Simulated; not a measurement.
DFT, PBE, plane waves, the program's default PAW files: Sr2FeSbO6 (from the phase in space group 12, mp-1218824) (O12Fe2Sr4Sb2), 20 atoms, spin-polarised from a ferromagnetic start (4 μB on Fe). Basis and mesh were picked for this test and aren't claimed converged.

```yaml
cell: 5.70, 5.67, 7.99 Å; 90, 90, 90°
task: single point
k mesh: 4×4×4
hamiltonian.xc: pbe
kind_of_files: paw
scf.occupations.method: fermi_dirac
scf.occupations.width: 0.05 eV
output.forces: true
magnetization.spin_polarized: true
binding of workers (--pin): off
k-point pools (--kpoint-pools): 1
memory maximum (--max-ram): 8GiB
accuracy: medium (default)
basis.precision: auto (default)
basis.xc_grid: 2 (default)
scf.mixing.algorithm: auto (default)
scf.mixing.preconditioner: auto (default)
scf.convergence.dr2_threshold: 1e-07 (default)
scf.lower_state_search: light (default)
k-points after symmetry (for each spin): 30
bands_at_the_start: 111
electrons: 174
plane waves at Γ: 5067
cutoff (eV): 420
FFT grid: 40×40×54
symmetry_operations: 4
```

One run each.

All on 4 threads. Base settings, kept where nothing else is said: scf.eigensolver.kind = auto (default), scf.eigensolver.mixed_precision = false (default), scf.eigensolver.cushion = auto (default), scf.eigensolver.full_accuracy = false (default), scf.algorithm = auto (default) (scf.eigensolver.max_subspace_factor, scf.eigensolver.real_solve not set). The settings tried:
- scf.eigensolver.full_accuracy = true
- scf.eigensolver.mixed_precision = true
- the base settings
- scf.eigensolver.kind = davidson
- scf.eigensolver.kind = davidson, scf.eigensolver.max_subspace_factor = 6
- scf.eigensolver.real_solve = false
- scf.eigensolver.kind = davidson, scf.eigensolver.mixed_precision = true
- scf.eigensolver.kind = davidson, scf.eigensolver.max_subspace_factor = 2
- scf.algorithm = direct_min
- scf.eigensolver.kind = davidson, scf.eigensolver.cushion = true

**Question.** Which settings need the fewest applications of H to a band, which the most, and do any fail to converge?

**Answer.** Fewest applications of H to a band, with those close behind: scf.eigensolver.real_solve = false (309043); the base settings (309738). Most among those that reach the base run's result: scf.eigensolver.full_accuracy = true (860930); scf.algorithm = direct_min (819014). All converged.

```tsv
setting	applications of H to a band	SCF iterations (all cycles of the run, searches included)	end
scf.eigensolver.real_solve = false	309043	22	converged
the base settings	309738	22	converged
scf.eigensolver.kind = davidson	411574	22	converged
scf.eigensolver.kind = davidson, scf.eigensolver.max_subspace_factor = 6	411574	22	converged
scf.eigensolver.kind = davidson, scf.eigensolver.cushion = true	436242	23	converged
scf.eigensolver.kind = davidson, scf.eigensolver.max_subspace_factor = 2	454061	23	converged
scf.eigensolver.kind = davidson, scf.eigensolver.mixed_precision = true	472497	23	converged
scf.eigensolver.mixed_precision = true	472497	23	converged
scf.algorithm = direct_min	819014	22	converged
scf.eigensolver.full_accuracy = true	860930	21	converged
```

An iteration's cost differs between solvers, so these counts don't give the time. 1 planned setting was not run, for want of time.

Keys are those of the program.
